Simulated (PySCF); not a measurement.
Gas-phase reaction: 3 InCH₃ + 5 C₂H₄ ⇌ 3 In(CH₃)₃ + C₄H₂

Method: PySCF energies plus ideal-gas RRHO corrections (1 bar). † marks an energy on the PBE0/def2-TZVP geometry and frequencies; other levels use their own. MP2 and CCSD(T) freeze the core. All species are closed-shell singlets. B3LYP is the form with VWN-RPA correlation. In: scalar-relativistic def2 core potential, no spin-orbit coupling. InCH₃: computed as isolated molecules; such fragments, hydroxides, amides, oligomers or adducts are transient or little studied in the gas. MP2 isn't extrapolated to the basis-set limit. CCSD(T) isn't extrapolated to the basis-set limit.

| level | ΔH°(298 K), kJ |
|---|---|
| B3LYP/def2-TZVP† | 58 |
| BLYP/def2-TZVP† | 91 |
| CCSD(T)/def2-SVP† | 13 |
| MP2/def2-SVP† | … |
| MP2/def2-TZVPP† | -135 |
| PBE/def2-TZVP† | … |
| PBE0/def2-SVP† | … |
| PBE0/def2-TZVP | -50 |
| r2SCAN/def2-TZVP† | … |
| LDA/def2-TZVP† | -172 |
| ωB97M-V/def2-TZVP† | -63 |

**Question.** Some entries are withheld; supply them.

**Answer.** 
- MP2/def2-SVP†, ΔH°(298 K), kJ: -100
- PBE/def2-TZVP†, ΔH°(298 K), kJ: -30
- PBE0/def2-SVP†, ΔH°(298 K), kJ: -28
- r2SCAN/def2-TZVP†, ΔH°(298 K), kJ: -80
